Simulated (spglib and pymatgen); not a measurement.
Simulated powder pattern, Cu Kα1, λ = 1.54056 Å (kinematic, ideal powder, no thermal factors, no anomalous dispersion; the 14 strongest lines at most, above 1 %, up to 2θ = 90°):

| 2θ (°) | I/Imax (%) |
|---|---|
| 25.92 | 1.4 |
| 34.82 | 100 |
| 35.84 | 1.9 |
| 39.48 | 16 |
| 40.88 | 33 |
| 54.37 | 1.5 |
| 58.14 | 20 |
| 59.19 | 11 |
| 68.61 | 11 |
| 70.21 | 1.4 |
| 70.54 | 24 |
| 73.50 | 9.9 |
| 84.99 | 1.2 |
| 88.61 | 3.5 |

To which candidate does the pattern belong?
A. ZrN, Fm-3m (No. 225), a = b = c = 4.5885 Å, α = β = γ = 90.00°
B. ZrO2, P4₂/nmc, origin choice 1 (No. 137), a = b = 3.6002 Å, c = 5.2252 Å, α = β = γ = 90.00°
C. ZrGe2, Cmcm (No. 63), a = 3.8114 Å, b = 15.2274 Å, c = 3.7743 Å, α = β = γ = 90.00°
D. ZrIn2, I4₁/amd, origin choice 1 (No. 141), a = b = 4.4112 Å, c = 27.3675 Å, α = β = γ = 90.00°

D, ZrIn2, I4₁/amd, origin choice 1 (No. 141), a = b = 4.4112 Å, c = 27.3675 Å, α = β = γ = 90.00°

Other candidates: ZrO2, DFT-relaxed, Materials Project mp-2574; ZrGe2, DFT-relaxed, Materials Project mp-2430; ZrN, DFT-relaxed, Materials Project mp-1352.

Structure: Materials Project mp-20800, relaxed with DFT. Worked out with spglib and pymatgen to 0.01 Å.
